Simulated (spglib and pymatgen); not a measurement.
# Nd$_{7}$V(Se$_{2}$O)$_{4}$ structure problem

Space group Pbam (No. 55); a = 14.483 Å, b = 15.848 Å, c = 4.048 Å, α = 90.00°, β = 90.00°, γ = 90.00°

```tsv
atom	site	symmetry	x	y	z
Nd	4g	..m	0.2093	0.1185	0.0000
Nd	4h	..m	0.0068	0.1890	0.5000
Nd	2c	..2/m	0.0000	0.5000	0.0000
Nd	4h	..m	0.2197	0.3362	0.5000
V	2a	..2/m	0.0000	0.0000	0.0000
Se	4h	..m	0.3818	0.4685	0.5000
Se	4g	..m	0.3440	0.2644	0.0000
Se	4h	..m	0.3542	0.0282	0.5000
Se	4g	..m	0.0698	0.3274	0.0000
O	4g	..m	0.0447	0.1179	0.0000
O	4h	..m	0.1725	0.1881	0.5000
```

**Question.** List the spots of the zero-order Laue zone for the beam along [210].

**Answer.** one of each Friedel pair, out to 0.63 1/Å (kinematic intensities, thin crystal, no double diffraction; above 0.5 % of the strongest):

```tsv
hkl	g (1/Å)	d (Å)	I (%)
1 -2 1	0.286	3.498	11
1 -2 -1	0.286	3.498	11
2 -4 0	0.288	3.476	14
2 -4 1	0.379	2.637	1.3
2 -4 -1	0.379	2.637	1.3
002	0.494	2.024	100
3 -6 1	0.497	2.011	0.8
3 -6 -1	0.497	2.011	0.8
2 -4 2	0.572	1.749	4.1
2 -4 -2	0.572	1.749	4.1
4 -8 1	0.626	1.597	7.9
4 -8 -1	0.626	1.597	7.9
```

Structure: Materials Project mp-704623, relaxed with DFT. Worked out with spglib and pymatgen to 0.01 Å.
